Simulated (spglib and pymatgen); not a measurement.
```yaml
crystal:
  lattice:
    - [1.97844, -10.55300, 0.00000]
    - [1.97844, 10.55300, 0.00000]
    - [0.00000, 0.00000, 4.01565]
  atoms:
    - { symbol: Sm, position: [0.16845, 0.83155, 0.00000] }
    - { symbol: Sm, position: [0.83155, 0.16845, 0.00000] }
    - { symbol: Si, position: [0.05583, 0.94417, 0.50000] }
    - { symbol: Si, position: [0.94417, 0.05583, 0.50000] }
    - { symbol: Si, position: [0.28278, 0.71722, 0.50000] }
    - { symbol: Si, position: [0.71722, 0.28278, 0.50000] }
    - { symbol: Si, position: [0.55587, 0.44413, 0.00000] }
    - { symbol: Si, position: [0.44413, 0.55587, 0.00000] }
    - { symbol: Ni, position: [0.39159, 0.60841, 0.50000] }
    - { symbol: Ni, position: [0.60841, 0.39159, 0.50000] }
```

Question: Compute the reciprocal basis b1, b2, b3 (a_i·b_j = 2π δ_ij).

Answer: rows in 1/Å:
```
 1.5879  -0.2977   0.0000
 1.5879   0.2977   0.0000
 0.0000   0.0000   1.5647
```

Zone volume 1.479 Å⁻³.

Question: How many irreducible k-points remain of a Γ-centred 12×12×12 mesh, with time reversal?

Answer: 301 of 1728.

Structure: Materials Project mp-10283, relaxed with DFT. (spglib and pymatgen; tolerance 0.01 Å.)
